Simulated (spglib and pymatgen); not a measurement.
Cs2YTlCl6: a form to analyse

This cell was written in a non-standard basis with a shifted origin.

```cif
data_Cl6Cs2TlY
_chemical_formula_sum 'Cl6 Cs2 Tl1 Y1'
_space_group_name_H-M_alt 'P 1'
_space_group_IT_number 1
_cell_length_a 8.13145
_cell_length_b 14.08408
_cell_length_c 8.13145
_cell_angle_alpha 73.221
_cell_angle_beta 120.000
_cell_angle_gamma 54.736
loop_
_space_group_symop_operation_xyz
  'x, y, z'
loop_
_atom_site_label
_atom_site_type_symbol
_atom_site_fract_x
_atom_site_fract_y
_atom_site_fract_z
_atom_site_occupancy
Cl1 Cl 0.12289 0.30355 0.99913 1
Cl2 Cl 0.66275 0.76369 0.07885 1
Cl3 Cl 0.58303 0.30355 0.99913 1
Cl4 Cl 0.20261 0.76369 0.07885 1
Cl5 Cl 0.66275 0.76369 0.53899 1
Cl6 Cl 0.12289 0.30355 0.53899 1
Cs1 Cs 0.14282 0.78362 0.53899 1
Cs2 Cs 0.64282 0.28362 0.53899 1
Tl1 Tl 0.39282 0.03362 0.53899 1
Y1 Y 0.89282 0.53362 0.53899 1
```

### Question
Reduce this cell to its standard setting and name the space group.

### Answer
Cubic, point group m-3m, Pearson symbol cF40; the primitive cell holds 10 atoms. Sites, in one of the equivalent choices of origin:

Space group Fm-3m (No. 225); a = b = c = 11.4996 Å, α = β = γ = 90.00°

```
atom  site  symmetry       x       y       z
----  ----  --------  ------  ------  ------
Cs      8c      -43m  0.2500  0.2500  0.2500
Y       4a      m-3m  0.0000  0.0000  0.0000
Tl      4b      m-3m  0.5000  0.5000  0.5000
Cl     24e      4m.m  0.0000  0.0000  0.2301
```

Coordinates from mp-1112103 of the Materials Project (computed, not measured). Worked out with spglib and pymatgen to 0.01 Å.
